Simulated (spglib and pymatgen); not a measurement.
Lu2Ga3Co in P6₃/mmc

Space group P6₃/mmc (No. 194); a = 8.654 Å, b = 8.654 Å, c = 6.832 Å, α = 90.00°, β = 90.00°, γ = 120.00°

```
atom  site  symmetry       x       y       z
----  ----  --------  ------  ------  ------
Lu      2b      -6m2  0.0000  0.0000  0.2500
Lu      6h       mm2  0.5264  0.0528  0.2500
Ga     12k       .m.  0.1727  0.3455  0.0471
Co      4f       3m.  0.3333  0.6667  0.0244
```

**Question.** Decompose the zone-centre vibrations into irreducible representations and say which are IR or Raman active.

**Answer.** Point group 6/mmm, 24 atoms in the primitive cell, 72 modes. Γ = 4A1g + 2A2g + 5B1g + B2g + 5E1g + 7E2g + A1u + 5A2u + 2B1u + 4B2u + 7E1u + 5E2u. Acoustic: A2u + E1u. IR active: 4A2u + 6E1u. Raman active: 4A1g + 5E1g + 7E2g. Silent: 2A2g + 5B1g + B2g + A1u + 2B1u + 4B2u + 5E2u. (Labels as in phonopy's character tables, standard setting.)

**Question.** State what symmetry allows for the dielectric, piezoelectric and elastic tensors.

**Answer.** 
```
Property                                                                                Value
------------------------  -------------------------------------------------------------------
Point group                                                                             6/mmm
Centre of inversion                                                                       yes
Chiral (Sohncke) group                                                                     no
Spontaneous polarisation                                                            forbidden
Dielectric tensor                                       2 independent; non-zero ε11, ε22, ε33
Piezoelectric tensor                                                                 all zero
Elastic tensor            5 independent; non-zero C11, C12, C13, C22, C23, C33, C44, C55, C66
```

(Cartesian frame: a along x, b in the xy plane; Voigt indices.)

The structure is the DFT-relaxed one (GGA, GGA+U or r2SCAN) of Materials Project entry mp-31190. Worked out with spglib and pymatgen to 0.01 Å.
